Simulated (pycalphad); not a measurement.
## Freezing of Zn-Al alloys with rising Al

CALPHAD calculation (pycalphad, COST 507 light-alloy database (1999)), 1 atm. These are 1990s assessments: newer ones move some temperatures and phases. Phase fractions are per mole of atoms.

Scheil-Gulliver runs (no diffusion in the solid, steps of 2 K) beside full equilibrium.

```csv
alloy,liquidus (°C),"Scheil, half solid (°C)","Scheil, 80 % solid (°C)","Scheil, invariant end (°C)",liquid left at that end,equilibrium solidus (°C)
Zn-24.45Al (at.%),439,at the invariant end,at the invariant end,381,0.60,381
Zn-36.68Al (at.%),480,399,at the invariant end,381,0.43,394
Zn-48.9Al (at.%),512,439,at the invariant end,381,0.30,425
Zn-73.35Al (at.%),___,___,___,381,___,___
```

Task: Fill in the missing entries.

Result: 
- Zn-73.35Al (at.%), liquidus (°C): 573
- Zn-73.35Al (at.%), Scheil, half solid (°C): 537
- Zn-73.35Al (at.%), Scheil, 80 % solid (°C): 458
- Zn-73.35Al (at.%), liquid left at that end: 0.10
- Zn-73.35Al (at.%), equilibrium solidus (°C): 477
